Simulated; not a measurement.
Troubleshooting the program: a failed run on P (Pm-3n, 8 atoms in the cell). The aim is a self-consistent single point with DFT, LDA (PW92), plane waves, default PAW files made with PBE.

Cell that was meant: a = 4.9206 Å, b = 4.9206 Å, c = 4.9206 Å, α = 90.00°, β = 90.00°, γ = 90.00°.

Part of the input:

Input for the program:
```yaml
  pseudopotentials: { kind: paw }
scf:
  occupations: { method: cold, width: 0.1 }
  max_iter: 2
output:
  forces: true
  eigenvalues: true
```

Output (repeated stretches shortened):

```
SCF iter   1: F=—  HF=-5801.483611 eV  |F-HF|=—  |Δ(HF+E_count)|=         —  Δρ=4.69e-3  dr2=2.00e-2  ethr=1.77e-3  ⟨swp⟩=5.2  Hψ=3211  notcnv=0
all-band conjugate gradients solve this SCF's bands
preconditioner: auto → Kerker (q_TF=auto, 2.275 Å⁻¹)
SCF iter   2: F=—  HF=-5801.478718 eV  |F-HF|=—  |Δ(HF+E_count)|=   4.89e-3  S|Δr|=    0.00e0  Δρ=2.45e-3  dr2=4.72e-3  ethr=5.00e-5  ⟨swp⟩=3.8  Hψ=1595  notcnv=0
Error: did not converge after 2 iterations: dr2 = 4.72e-3 (threshold 1.00e-7), under the density mixer `msr1`, which `scf.mixing.algorithm: auto` chose by the deck's other keys (type `scf.mixing.algorithm: msr1` to keep it); raise `scf.max_iter`, which need not help a stalled SCF, or adjust the mixing (`scf.mixing`) or, under a smearing, its width (`scf.occupations.width`, in either direction: another width is another result); this SCF holds its density and magnetisation to the symmetry operations that it keeps, and cannot end on a state that breaks one of them: if the state sought breaks one, re-run with `crystal.symmetry.detect: false`, without `crystal.symmetry.time_reversal: [...]
```

### Question
Find the mistake and give the fix.

### Answer
The fault is an iteration limit that is too low. The loop is cut before its threshold is met, so whatever is printed at the end is not self-consistent. To fix it, raise the limit, or leave it to the default. The run ended unconverged after 2 iterations.

The sound input it was made from differs as follows (other fixes are possible):
```diff
-  max_iter: 2
```

With that input, the run converged in 6 iterations: free energy E − TS (on the zero of these files) -5801.4771 eV; Fermi level (on the code's own zero) 10.54 eV; pressure -6.59 GPa (DFT, LDA (PW92), plane waves, default PAW files made with PBE).

On the sound input: the starting cell was generated: these elements placed on a structure prototype, without a prior relaxation; it need not be a known phase or ordering of this composition. With a pressure of about -7 GPa the cell is away from its equilibrium volume at this level. The program's pressure includes its estimate of the finite-basis (Pulay) stress.
